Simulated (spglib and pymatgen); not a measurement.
**RbCu$_{3}$S$_{2}$ structure problem**

Space group C2/m (No. 12); a = 14.590 Å, b = 3.886 Å, c = 8.456 Å, α = 90.00°, β = 111.76°, γ = 90.00°

| atom | site | symmetry | x | y | z |
|---|---|---|---|---|---|
| Rb | 4i | m | 0.1350 | 0.0000 | 0.0427 |
| Cu | 4i | m | 0.4068 | 0.0000 | 0.3646 |
| Cu | 4i | m | 0.3096 | 0.0000 | 0.5740 |
| Cu | 4i | m | 0.0659 | 0.0000 | 0.4132 |
| S | 4i | m | 0.1909 | 0.0000 | 0.6799 |
| S | 4i | m | 0.0254 | 0.5000 | 0.2508 |

Task: List the strongest reflections for Co Kα radiation (λ = 1.79026 Å).

Result: Simulated powder pattern, Co Kα, λ = 1.79026 Å (kinematic, ideal powder, no thermal factors, no anomalous dispersion; the 30 strongest lines at most, above 1 %, up to 2θ = 90°):

| 2θ (°) | d (Å) | I/Imax (%) | hkl |
|---|---|---|---|
| 13.09 | 7.853 | 100 | (001) |
| 26.35 | 3.927 | 14 | (002) |
| 29.50 | 3.515 | 8.9 | (-1 1 1) |
| 30.64 | 3.388 | 15 | (400) |
| 32.01 | 3.247 | 9.0 | (111) |
| 32.25 | 3.223 | 9.9 | (-4 0 2) |
| 35.26 | 2.955 | 6.2 | (202) |
| 36.53 | 2.856 | 37 | (-1 1 2) |
| 37.04 | 2.818 | 13 | (-2 0 3) |
| 38.89 | 2.689 | 16 | (-3 1 2) |
| 39.99 | 2.618 | 14 | (003) |
| 40.49 | 2.587 | 19 | (-4 0 3) |
| 40.90 | 2.562 | 82 | (311) |
| 43.38 | 2.422 | 8.1 | (-6 0 1) |
| 44.29 | 2.375 | 7.9 | (-6 0 2) |
| 46.89 | 2.250 | 46 | (-5 1 2) |
| 47.00 | 2.245 | 9.3 | (-3 1 3) |
| 49.88 | 2.123 | 21 | (312) |
| 52.46 | 2.025 | 9.4 | (-5 1 3) |
| 54.87 | 1.943 | 36 | (020) |
| 58.76 | 1.825 | 14 | (-7 1 2) |
| 59.68 | 1.799 | 19 | (-8 0 1) |
| 61.10 | 1.761 | 16 | (-5 1 4) |
| 61.25 | 1.757 | 26 | (313) |
| 64.71 | 1.673 | 11 | (-2 0 5) |
| 68.77 | 1.585 | 12 | (711) |
| 70.37 | 1.553 | 7.1 | (-4 2 3) |
| 72.23 | 1.519 | 5.9 | (-5 1 5) |
| 85.40 | 1.320 | 14 | (-8 2 1) |
| 89.85 | 1.268 | 9.1 | (-2 2 5) |

The structure is the DFT-relaxed one (GGA, GGA+U or r2SCAN) of Materials Project entry mp-10985. By spglib and pymatgen, symprec 0.01 Å.
